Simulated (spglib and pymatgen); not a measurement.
**PrZnNi in P-62m**

Space group P-62m (No. 189); a = b = 7.180 Å, c = 3.866 Å, α = β = 90.00°, γ = 120.00°

| atom | site | symmetry | x | y | z |
|---|---|---|---|---|---|
| Pr | 3g | m2m | 0.4151 | 0.4151 | 0.5000 |
| Zn | 3f | m2m | 0.0000 | 0.2283 | 0.0000 |
| Ni | 1b | -62m | 0.0000 | 0.0000 | 0.5000 |
| Ni | 2c | -6.. | 0.3333 | 0.6667 | 0.0000 |

Q: Do the factor-group analysis of the Γ-point phonons.

A: Point group -6m2, 9 atoms in the primitive cell, 27 modes. Γ = 2A1' + 2A2' + 7E' + A1'' + 4A2'' + 2E''. Acoustic: E' + A2''. IR active: 6E' + 3A2''. Raman active: 2A1' + 6E' + 2E''. Silent: 2A2' + A1''. (Labels as in phonopy's character tables, standard setting.)

Q: Which tensor components does the point group allow?

A: Point group: -6m2
Centre of inversion: no
Chiral (Sohncke) group: no
Spontaneous polarisation: forbidden
Dielectric tensor: 2 independent; non-zero ε11, ε22, ε33
Piezoelectric tensor: 1 independent; non-zero d11, d12, d26
Elastic tensor: 5 independent; non-zero C11, C12, C13, C22, C23, C33, C44, C55, C66

(Cartesian frame: a along x, b in the xy plane; Voigt indices.)

Structure: Materials Project mp-12703, relaxed with DFT. Analysis: spglib and pymatgen, 0.01 Å.
